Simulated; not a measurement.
# Unnamed-code run on Ni3Ge (P4mm, 4 atoms in the cell): self-consistent single point

Level of theory: PBEsol, PAW files made with PBE (plane waves; the unnamed code).

Input as run:

Input for the unnamed code:
```yaml
crystal:
  lattice:
    - [3.540921, 0.000000, 0.000000]
    - [0.000000, 3.540921, 0.000000]
    - [0.000000, 0.000000, 3.540921]
  atoms:
    - { symbol: Ni, position: [0.500000, 0.000000, 0.500000] }
    - { symbol: Ni, position: [0.014121, 0.500000, 0.500000] }
    - { symbol: Ni, position: [0.500000, 0.500000, 0.000000] }
    - { symbol: Ge, position: [0.000000, 0.000000, 0.000000] }
basis:
  ecutwfc: 420.0
kpoints:
  mp_grid: { grid: [9, 9, 9] }
hamiltonian:
  xc: pbesol
  pseudopotentials: { paw: { folder: ./paw }, kind: paw }
scf:
  occupations: { method: gaussian, width: 0.1 }
output:
  forces: true
  eigenvalues: true
  stress: true
```

Log, with long lists cut:

```
WARN dft: RAYON_NUM_THREADS=1 ignored (pool sized by the plan → 1); use --threads N
Pseudopotentials: kind: paw
Pseudopotential: Ni, paw, valence charge 18
Pseudopotential: Ge, paw, valence charge 14
Crystal: 4 atoms, lattice volume = 44.396 Å³
Basis set: ecut = 420 eV, 895 PW (Γ), exchange–correlation on 48×48×48 points (8 copies of the dense FFT grid, shifted against one another)
Bands: 41, of which v1, the nominal top of the filled ones, is band 34 counted from 1 (33 counted from 0)
Symmetry: 8 space group operations
Space group: P4mm (ITA 99), of the structure as read, at distance tolerance 3.5e-5 Å
k-points: 75 of 729 (time reversal used)
PAW frozen core: Ni, regenerated for the run's functional, and the local potential with it
PAW frozen core: Ge, regenerated for the run's functional, and the local potential with it
Initial density: superposition of atomic densities (chi_scale 0.1, normalization cell, long waves kept (reshape's long-wave potential 0.00 eV rms))
Initial wavefunctions: pseudopotential atomic-orbital guess
Eigensolver: davidson
Functional: x = pbesol(κ = 0.804, μ = 0.12345679012345678), c = pbesol(β = 0.046)
SCF iter   1: F=—  HF=-21670.948451 eV  |F-HF|=—  |Δ(HF+E_count)|=         —  Δρ=1.04e-1  dr2=5.24e0  ethr=3.10e-3  ⟨swp⟩=5.3  Hψ=9838  notcnv=0  defer=21
all-band conjugate gradients solve this SCF's bands
preconditioner: auto → Resta (q_TF=auto, 2.929 Å⁻¹)
SCF iter   2: F=—  HF=-21670.192413 eV  |F-HF|=—  |Δ(HF+E_count)|=   7.56e-1  Δρ=4.35e-2  dr2=1.36e0  ethr=3.10e-3  ⟨swp⟩=2.2  Hψ=4144  notcnv=0  defer=147
preconditioner: auto → Kerker (q_TF=auto, 2.929 Å⁻¹)
SCF iter   3: F=—  HF=-21669.876960 eV  |F-HF|=—  |Δ(HF+E_count)|=   3.15e-1  Δρ=2.10e-2  dr2=3.09e-1  ethr=2.00e-3  ⟨swp⟩=2.1  Hψ=4095  notcnv=0  defer=147
SCF iter   4: F=—  HF=-21669.803746 eV  |F-HF|=—  |Δ(HF+E_count)|=   7.32e-2  Δρ=2.84e-3  dr2=5.30e-3  ethr=4.55e-4  ⟨swp⟩=2.5  Hψ=5431  notcnv=0  defer=136
SCF iter   5: F=—  HF=-21669.802277 eV  |F-HF|=—  |Δ(HF+E_count)|=   1.47e-3  Δρ=2.89e-3  dr2=2.53e-3  ethr=7.79e-6  ⟨swp⟩=2.1  Hψ=4859  notcnv=0  defer=136
SCF iter   6: F=—  HF=-21669.801081 eV  |F-HF|=—  |Δ(HF+E_count)|=   1.20e-3  Δρ=5.03e-4  dr2=9.93e-5  ethr=3.73e-6  ⟨swp⟩=2.0  Hψ=4345  notcnv=0  defer=136
SCF iter   7: F=—  HF=-21669.801029 eV  |F-HF|=—  |Δ(HF+E_count)|=   5.23e-5  Δρ=1.76e-4  dr2=1.17e-5  ethr=1.46e-7  ⟨swp⟩=2.0  Hψ=5504  notcnv=0  defer=136
SCF iter   8: F=—  HF=-21669.801027 eV  |F-HF|=—  |Δ(HF+E_count)|=   2.40e-6  Δρ=4.41e-5  dr2=1.13e-6  ethr=1.72e-8  ⟨swp⟩=2.6  Hψ=4447  notcnv=0  defer=136
SCF iter   9: F=—  HF=-21669.801026 eV  |F-HF|=—  |Δ(HF+E_count)|=   3.76e-7  Δρ=1.48e-5  dr2=1.11e-7  ethr=1.66e-9  ⟨swp⟩=2.0  Hψ=4442  notcnv=0  defer=136
SCF iter  10: F=-21669.801026 eV  HF=-21669.801026 eV  |F-HF|=2.26e-9  |Δ(HF+E_count)|=   4.60e-8  Δρ=3.07e-6  dr2=2.81e-9  ethr=1.47e-10  ⟨swp⟩=9.5  Hψ=13475  notcnv=0
SCF 1 converged in 10 iterations: F = -21669.801026 eV  dr2 = 2.81e-9
SCF converged after 10 iterations
Free energy (F): -21669.801026 eV
Harris-Foulkes:  -21669.801026 eV  (|F-HF|=2.26e-9)
Internal energy: -21669.790559 eV  (E = F + TS)
E sigma→0 (E₀):  -21669.795793 eV
Entropy (-TS):   -0.010468 eV (-2.617 meV/atom)
Fermi energy:    18.167928 eV
--- Per-component energies (eV) ---
  E_band       = -864.091664
  E_kinetic    = 1121.075257
  E_local      = -9904.301155  (includes V_loc(G=0)·N_el)
  E_nonlocal   = -123.705500
  E_hartree    = 5319.633536
  E_xc         = -410.335223
  E_vxc        = -505.040896  (∫ρ·V_xc dr)
  E_paw        = -6843.637831  (= ΣΔE_a)
  E_vpaw       = -2091.385585  (= ΣTr[D̂ρ^β])
  E_aug_tail   = 0.002168  (compensation charges beyond the density's cutoff)
  E_ewald      = -10830.031616
  E_core_change = 1.509806  (= ΣΔE_core)
  E_smearing   = -0.010468  (= −TS)
  E_closure    = -0.000000  (closes the sum)
  Σ components = -21669.801026   (vs F -21669.801026, Δ=0.00e0)
--- Forces (eV/Å), atoms counted from 1 ---
  atom   1  Ni     0.26964912     0.00000000     0.00000000
  atom   2  Ni    -0.50105103    -0.00000000     0.00000000
  atom   3  Ni     0.26964912     0.00000000     0.00000000
  atom   4  Ge    -0.03824529    -0.00000000     0.00000000
  max |Σ_I F_I| component: 1.91e-6 eV/Å
--- Stress (GPa, compression-positive) ---
       -2.609570       0.000000       0.000000
        0.000000      -2.650935       0.000000
        0.000000       0.000000      -2.650935
  P = ⅓ Tr σ = -2.6371 GPa (-26.371 kbar)
  The stress holds the Pulay correction. Without it, at fixed plane waves, as pw.x and ABINIT print it: P = -2.7356 GPa
--- Band table (eV; the first three rows and the last of 75) ---
  k-point 0: bands = ["-84.6224", "-84.5893", "-84.5888", "-45.2439", "-45.2439", "-45.2432", "-45.1926", "-45.1926", "-45.1925", "-45.0382", "-45.0382", "-45.0370", "-6.4940", "-6.4940", "-6.4796", "-6.4796", "-6.4794", "5.6397", "13.2996", [...]
  k-point 1: bands = ["-84.6214", "-84.5901", "-84.5889", "-45.2422", "-45.2418", "-45.2403", "-45.1946", "-45.1933", "-45.1913", "-45.0429", "-45.0395", "-45.0369", "-6.4935", "-6.4909", "-6.4796", "-6.4795", "-6.4794", "5.7787", "13.3007", [...]
  k-point 2: bands = ["-84.6189", "-84.5926", "-84.5889", "-45.2369", "-45.2362", "-45.2328", "-45.1974", "-45.1954", "-45.1906", "-45.0524", "-45.0431", "-45.0395", "-6.4921", "-6.4832", "-6.4796", "-6.4795", "-6.4790", "6.1825", "12.7531", [...]
  k-point 74: bands = ["-84.6009", "-84.5998", "-84.5993", "-45.2654", "-45.2649", "-45.2644", "-45.1866", "-45.1452", "-45.1445", "-45.1441", "-45.0100", "-45.0082", "-6.4915", "-6.4915", "-6.4913", "-6.4567", "-6.4567", "9.1418", "13.4275", [...]
```

The run converged in 10 iterations.

The starting cell comes from a database of computed structures (which also holds hypothetical and non-ambient phases and stackings), without a prior relaxation at this level. Its lattice was rescaled by up to half a per cent. One atom was moved a little off its site on purpose. Spin polarisation is off. The unnamed code's pressure includes its estimate of the finite-basis (Pulay) stress.
